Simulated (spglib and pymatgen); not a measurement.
Simulated powder pattern, Co Kα, λ = 1.79026 Å (kinematic, ideal powder, no thermal factors, no anomalous dispersion; the 14 strongest lines at most, above 1 %, up to 2θ = 90°):

```json
[
 {"2θ (°)": "32.14", "I/Imax (%)": "26"},
 {"2θ (°)": "38.37", "I/Imax (%)": "64"},
 {"2θ (°)": "38.56", "I/Imax (%)": "100"},
 {"2θ (°)": "45.30", "I/Imax (%)": "13"},
 {"2θ (°)": "47.34", "I/Imax (%)": "7.6"},
 {"2θ (°)": "47.67", "I/Imax (%)": "11"},
 {"2θ (°)": "51.05", "I/Imax (%)": "28"},
 {"2θ (°)": "55.53", "I/Imax (%)": "43"},
 {"2θ (°)": "60.76", "I/Imax (%)": "7.8"},
 {"2θ (°)": "60.96", "I/Imax (%)": "12"},
 {"2θ (°)": "69.64", "I/Imax (%)": "23"},
 {"2θ (°)": "69.77", "I/Imax (%)": "18"},
 {"2θ (°)": "82.18", "I/Imax (%)": "7.4"},
 {"2θ (°)": "82.67", "I/Imax (%)": "22"}
]
```

**Question.** To which candidate does the pattern belong?
(A) MnCO3, P-1 (No. 2), a = 3.8514 Å, b = 4.8673 Å, c = 6.2000 Å, α = 89.54°, β = 73.79°, γ = 89.89°
(B) SrMnO3, P6₃/mmc (No. 194), a = b = 5.4214 Å, c = 13.3775 Å, α = β = 90.00°, γ = 120.00°
(C) CaMnO3, Pnma (No. 62), a = 5.3990 Å, b = 7.5715 Å, c = 5.3334 Å, α = β = γ = 90.00°
(D) SrRuO3, Pnma (No. 62), a = 5.5433 Å, b = 7.8766 Å, c = 5.5752 Å, α = β = γ = 90.00°

**Answer.** B, SrMnO3, P6₃/mmc (No. 194), a = b = 5.4214 Å, c = 13.3775 Å, α = β = 90.00°, γ = 120.00°

Other candidates: SrRuO3, DFT-relaxed, Materials Project mp-22390; CaMnO3, DFT-relaxed, Materials Project mp-19201; MnCO3, DFT-relaxed, Materials Project mp-1078473.

The structure is the DFT-relaxed one (GGA, GGA+U or r2SCAN) of Materials Project entry mp-1193101. (spglib and pymatgen; tolerance 0.01 Å.)
